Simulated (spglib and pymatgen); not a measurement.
This cell was written in a non-standard basis with a shifted origin.

```
CELL_PARAMETERS angstrom
      5.84003     0.00000     5.84003
      5.84003     0.00000     0.00000
     -5.84003     5.84003     5.84003
ATOMIC_POSITIONS crystal
  As 0.09573 0.26194 0.39811
  As 0.84147 0.52472 0.15237
  As 0.59573 0.51620 0.65237
  As 0.84999 0.76194 0.89811
  Ni 0.60233 0.00300 0.77194
  Ni 0.09573 0.02280 0.77854
  Ni 0.08913 0.52280 0.27854
  Ni 0.59573 0.51620 0.27194
  Se 0.33601 0.27592 0.65510
  Se 0.09573 0.77592 0.15510
  Se 0.59573 0.51620 0.89538
  Se 0.35545 0.49676 0.39538
```

Task: Determine the space group and list the independent atoms.

Result: Cubic, point group 23, Pearson symbol cP12; the primitive cell holds 12 atoms. Sites, in one of the equivalent choices of origin:

Space group P2₁3 (No. 198); a = b = c = 5.8400 Å, α = β = γ = 90.00°

| atom | site | symmetry | x | y | z |
|---|---|---|---|---|---|
| Ni | 4a | .3. | 0.5033 | 0.5033 | 0.5033 |
| As | 4a | .3. | 0.1229 | 0.1229 | 0.1229 |
| Se | 4a | .3. | 0.8799 | 0.8799 | 0.8799 |

Structure: Materials Project mp-10846, relaxed with DFT. By spglib and pymatgen, symprec 0.01 Å.
